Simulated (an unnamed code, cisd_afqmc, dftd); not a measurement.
Reaction: C4H9N (SMILES NC1CCC1) → C4H9N (pyrrolidine, SMILES C1CCNC1)
Each species at its own B3LYP-D3(BJ)/def2-TZVP minimum (unnamed code), one conformer.

Quantity: isomerisation energy (enthalpy at 298 K, B3LYP-D3(BJ) rigid-rotor harmonic-oscillator terms), in kcal/mol. UHF or UKS for unpaired electrons; spin-orbit terms are left out. Correlated methods leave the cores frozen. Rows without X2C or -DK are non-relativistic. The Monte Carlo rows (phaseless AFQMC, CISD trial, step 0.005/hartree) carry one-sigma bars that omit the constraint's bias. Outlying blocks are dropped, and bars are widened where a walk drifts. Over all cases where full CI ran beside it in this data, AFQMC minus full CI had a median of +0.1 mEh and passed +0.4 mEh in a tenth of the cases. CBS(X,Y): correlation extrapolated as X^-3, Hartree-Fock from the larger set. A bracket is a step between two methods taken in the basis named. The functionals are non-relativistic, so their misses hold any scalar relativity. Double hybrids freeze cores in their MP2 part. '+ core + X2C': CCSD(T) terms for core correlation (cc-pwCVTZ) and scalar relativity (cc-pVTZ-DK).

From measured enthalpies of formation at 298 K: -10.7 kcal/mol (CRC Handbook, as tabulated in the package chemicals). The calculations leave out spin-orbit terms.

```json
[
 {"level": "HF/cc-pVDZ", "program": "unnamed code", "isomerisation energy (kcal/mol)": "-12.5", "error against that value": "-1.8"},
 {"level": "PBE-D3(BJ)/def2-TZVPD", "program": "unnamed code + dftd3", "isomerisation energy (kcal/mol)": "-11.0", "error against that value": "-0.3"},
 {"level": "PBE/def2-TZVPD", "program": "unnamed code", "isomerisation energy (kcal/mol)": "-10.8", "error against that value": "-0.1"},
 {"level": "B3LYP-D3(BJ)/def2-TZVPD", "program": "unnamed code + dftd3", "isomerisation energy (kcal/mol)": "-11.8", "error against that value": "-1.1"},
 {"level": "B3LYP-D4/def2-TZVPD", "program": "unnamed code + dftd4", "isomerisation energy (kcal/mol)": "-11.8", "error against that value": "-1.1"},
 {"level": "PBE0-D4/def2-TZVPD", "program": "unnamed code + dftd4", "isomerisation energy (kcal/mol)": "-11.5", "error against that value": "-0.8"},
 {"level": "r2SCANh-D4/def2-TZVPD", "program": "unnamed code + dftd4", "isomerisation energy (kcal/mol)": "-12.1", "error against that value": "-1.4"},
 {"level": "B2PLYP-D3(BJ)/def2-TZVPD", "program": "unnamed code + dftd3", "isomerisation energy (kcal/mol)": "-11.8", "error against that value": "-1.1"},
 {"level": "MP2/cc-pVTZ", "program": "unnamed code", "isomerisation energy (kcal/mol)": "-11.4", "error against that value": "-0.7"},
 {"level": "CCSD(T)/cc-pVQZ", "program": "unnamed code", "isomerisation energy (kcal/mol)": "-11.5", "error against that value": "-0.8"},
 {"level": "CCSD(T)/CBS(cc-pVTZ,cc-pVQZ) + core + X2C", "program": "unnamed code", "isomerisation energy (kcal/mol)": "-11.5", "error against that value": "-0.8"},
 {"level": "AFQMC/CISD/cc-pVTZ", "program": "cisd_afqmc", "isomerisation energy (kcal/mol)": "-11.9 ± 0.8", "error against that value": "-1.2"},
 {"level": "CCSD(T)/CBS(cc-pVTZ,cc-pVQZ) + [AFQMC/CISD - CCSD(T)]/cc-pVTZ + core + X2C", "program": "unnamed code + cisd_afqmc", "isomerisation energy (kcal/mol)": "-11.7 ± 0.8", "error against that value": "-1.0"}
]
```
